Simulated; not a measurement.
## Habitual settings against a tight run: LaN3O6 (P1, 10 atoms in the cell)

Self-consistent single point.

```
CELL_PARAMETERS angstrom
      5.24984     3.03100     1.44010
     -5.24984     3.03100     1.44010
      0.00000    -6.06200     1.44010
ATOMIC_POSITIONS crystal
  La 0.28508 0.28258 0.27485
  N  0.87172 0.39993 0.86047
  N  0.89633 0.88034 0.43814
  N  0.42336 0.86183 0.86506
  O  0.15891 0.15341 0.59837
  O  0.57006 0.16145 0.16075
  O  0.16948 0.59864 0.15981
  O  0.86790 0.86314 0.63142
  O  0.59140 0.85394 0.83491
  O  0.82676 0.60574 0.83722
```

Method: LDA (PW92), default PAW files made with PBE (plane waves).

Base settings: basis.ecutwfc = 420 eV; kpoints.mp_grid.grid = 5 5 5; hamiltonian.xc = lda; hamiltonian.pseudopotentials = {kind: paw} (the program's default PAW files); scf.occupations.method = gaussian; scf.occupations.width = 0.01 eV.

Tight run (finer mesh or higher cutoff; not a proven limit): basis.ecutwfc: 420 eV → 590 eV; kpoints.mp_grid.grid: 5 5 5 → 7 7 7; scf.convergence.dr2_threshold: default (1e-07 eV) → 1e-09 eV. It gave top of the valence band (on the code's own zero) 4.12 eV; gap on the k-point mesh 1.06 eV; pressure -8.35 GPa; largest force (vector length) 7.592 eV/Å.

Quick runs, as changes from the base:
- A: the base itself
- B: basis.ecutwfc: 420 eV → 335 eV; kpoints.mp_grid.grid: 5 5 5 → 6 6 6; kpoints.mp_grid.shift: default → 0.5 0.5 0.5; scf.convergence.dr2_threshold: default (1e-07 eV) → 0.0001 eV
- C: basis.ecutwfc: 420 eV → 250 eV; kpoints.mp_grid.grid: 5 5 5 → 3 3 3; hamiltonian.xc: lda → pbesol; scf.occupations.method: gaussian → fermi_dirac; scf.occupations.width: 0.01 eV → 0.272 eV [PBEsol]
- D: basis.ecutwfc: 420 eV → 210 eV; kpoints.mp_grid.grid: 5 5 5 → 4 4 4; hamiltonian.xc: lda → pbesol [PBEsol]
- E: basis.ecutwfc: 420 eV → 210 eV; kpoints.mp_grid.grid: 5 5 5 → 2 2 2

Energies are extrapolated to zero smearing width, which holds to low order in the width alone.

Dashes: energy of C, D, another energy zero.

Gaps are read on each run's own mesh, which may miss the band edges.

† marks runs with another functional, U, potentials or spin treatment: their distance from the tight run is not a convergence error alone.

The count of work is k-points × plane waves × bands × iterations; it is no time. 

Pressures in the table are the program's without its Pulay estimate, at a fixed set of plane waves; the tight run's value above holds the estimate.

The starting cell comes from a database of computed structures (which also holds hypothetical and non-ambient phases and stackings), without a prior relaxation at this level. Its atoms were displaced at random from the sites of space group no. 160. In the base run, with a pressure of about -8 GPa the cell is away from its equilibrium volume at this level. In the base run, forces exceed 1 eV/Å.

```csv
run,energy less tight (meV/atom),pressure less tight (GPa),largest miss in a force vector (eV/Å),gap on the mesh less tight (eV),count of work / tight
A,8.3,-0.97,0.019,0.041,0.19
B,146.8,-11.46,0.196,0.015,0.14
C†,–,-69.51,2.095,0.533,0.020
D†,–,-147.35,4.979,0.129,0.041
E,4240.1,-157.97,5.565,0.081,0.0091
```

Among the runs at the tight run's level, the energy misses run from 8.3 to 4240.1 meV/atom.

Left out of this page: 1 run of the series outside the window shown, repeating another row's setting, or not comparable.

Keys are those of the program.
